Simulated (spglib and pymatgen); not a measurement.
Sc3OsC4 structure problem

Space group C2/m (No. 12); a = 12.822 Å, b = 4.478 Å, c = 6.703 Å, α = 90.00°, β = 105.18°, γ = 90.00°

```csv
atom,site,symmetry,x,y,z
Sc,2b,2/m,0.0000,0.5000,0.0000
Sc,2d,2/m,0.0000,0.5000,0.5000
Sc,4i,m,0.1895,0.0000,0.0944
Sc,4i,m,0.1917,0.0000,0.5963
Os,4i,m,0.0004,0.0000,0.7369
C,8j,1,0.1277,0.3390,0.3150
C,8j,1,0.3712,0.1606,0.1867
```

**Question.** List the spots of the zero-order Laue zone for the beam along [010].

**Answer.** one of each Friedel pair, out to 0.62 1/Å (kinematic intensities, thin crystal, no double diffraction; above 0.5 % of the strongest):

```
hkl     g (1/Å)  d (Å)  I (%)
------  -------  -----  -----
200       0.162  6.188     20
2 0 -2    0.309  3.235     11
002       0.309  3.235     12
400       0.323  3.094     16
4 0 -2    0.384  2.602     13
202       0.385  2.601     13
2 0 -3    0.449  2.225    1.2
003       0.464  2.157    1.2
600       0.485  2.063     72
4 0 -3    0.491  2.037    0.9
6 0 -2    0.502  1.991     11
402       0.502  1.991     11
203       0.530  1.889    0.6
6 0 -3    0.577  1.735    0.5
2 0 -4    0.597  1.676    100
4 0 -4    0.618  1.618    5.0
```

Coordinates from mp-867215 of the Materials Project (computed, not measured). By spglib and pymatgen, symprec 0.01 Å.
